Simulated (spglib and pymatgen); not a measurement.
Simulated powder pattern, Cu Kα1, λ = 1.54056 Å (kinematic, ideal powder, no thermal factors, no anomalous dispersion; the 14 strongest lines at most, above 1 %, up to 2θ = 90°):

```tsv
2θ (°)	I/Imax (%)
14.12	49
23.16	100
27.23	28
28.47	24
32.99	86
40.70	48
43.28	13
47.35	58
49.66	13
53.35	22
58.91	19
64.17	25
78.82	25
88.12	19
```

Question: Which structure gives this pattern?
A. Rb2GdAgCl6, Fm-3m (No. 225), a = b = c = 10.8207 Å, α = β = γ = 90.00°
B. Rb2NaCeCl6, Fm-3m (No. 225), a = b = c = 11.0090 Å, α = β = γ = 90.00°
C. Rb2NaGdCl6, Fm-3m (No. 225), a = b = c = 10.8524 Å, α = β = γ = 90.00°
D. Rb2NaMoCl6, Fm-3m (No. 225), a = b = c = 10.4592 Å, α = β = γ = 90.00°

Answer: C, Rb2NaGdCl6, Fm-3m (No. 225), a = b = c = 10.8524 Å, α = β = γ = 90.00°

Other candidates: Rb2NaMoCl6, DFT-relaxed, Materials Project mp-1110678; Rb2NaCeCl6, DFT-relaxed, Materials Project mp-1110704; Rb2GdAgCl6, DFT-relaxed, Materials Project mp-1111486.

Structure: Materials Project mp-1114019, relaxed with DFT. Worked out with spglib and pymatgen to 0.01 Å.
